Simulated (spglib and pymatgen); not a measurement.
```cif
data_Pd24Si24Sr4
_chemical_formula_sum 'Sr4 Si24 Pd24'
_space_group_name_H-M_alt 'Ibam'
_space_group_IT_number 72
_space_group_name_Hall '-I 2 2c'
_cell_length_a 8.04447
_cell_length_b 8.31696
_cell_length_c 12.18956
_cell_angle_alpha 90.000
_cell_angle_beta 90.000
_cell_angle_gamma 90.000
loop_
_atom_site_label
_atom_site_type_symbol
_atom_site_symmetry_multiplicity
_atom_site_Wyckoff_symbol
_atom_site_fract_x
_atom_site_fract_y
_atom_site_fract_z
_atom_site_occupancy
Sr1 Sr 4 b 0.00000 0.50000 0.25000 1
Si1 Si 16 k 0.16372 0.15743 0.11703 1
Si2 Si 8 j 0.43527 0.23527 0.00000 1
Pd1 Pd 16 k 0.13775 0.14165 0.31948 1
Pd2 Pd 8 j 0.18168 0.46743 0.00000 1
```

Do the factor-group analysis of the Γ-point phonons.

Point group mmm, 26 atoms in the primitive cell, 78 modes. Γ = 10Ag + 11B1g + 9B2g + 9B3g + 8Au + 9B1u + 11B2u + 11B3u. Acoustic: B1u + B2u + B3u. IR active: 8B1u + 10B2u + 10B3u. Raman active: 10Ag + 11B1g + 9B2g + 9B3g. Silent: 8Au. (Labels as in phonopy's character tables, standard setting.)

The structure is the DFT-relaxed one (GGA, GGA+U or r2SCAN) of Materials Project entry mp-1218917. By spglib and pymatgen, symprec 0.01 Å.
